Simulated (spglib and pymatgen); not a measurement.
Simulated powder pattern, Cu Kα1, λ = 1.54056 Å (kinematic, ideal powder, no thermal factors, no anomalous dispersion; the 14 strongest lines at most, above 1 %, up to 2θ = 90°):

```tsv
2θ (°)	I/Imax (%)
30.50	13
37.92	100
38.59	28
40.77	42
41.66	17
45.38	12
46.97	31
48.47	19
49.99	8.6
52.25	9.5
64.57	8.8
69.79	12
77.29	9.7
81.16	10
```

**Question.** Which structure gives this pattern?
A) P3Ru, P-1 (No. 2), a = 5.8910 Å, b = 5.9472 Å, c = 8.1100 Å, α = 68.66°, β = 70.27°, γ = 72.79°
B) PRu2, Pnma (No. 62), a = 5.8442 Å, b = 3.8657 Å, c = 6.9971 Å, α = β = γ = 90.00°
C) Te2Ru, Pnnm (No. 58), a = 5.3309 Å, b = 6.4375 Å, c = 4.0414 Å, α = β = γ = 90.00°
D) Al2Ru, Fddd, origin choice 1 (No. 70), a = 4.7050 Å, b = 7.9797 Å, c = 8.7830 Å, α = β = γ = 90.00°

**Answer.** B, PRu2, Pnma (No. 62), a = 5.8442 Å, b = 3.8657 Å, c = 6.9971 Å, α = β = γ = 90.00°

Other candidates: Te2Ru, DFT-relaxed, Materials Project mp-267; Al2Ru, DFT-relaxed, Materials Project mp-10910; P3Ru, DFT-relaxed, Materials Project mp-28400.

Coordinates from mp-21911 of the Materials Project (computed, not measured). Worked out with spglib and pymatgen to 0.01 Å.
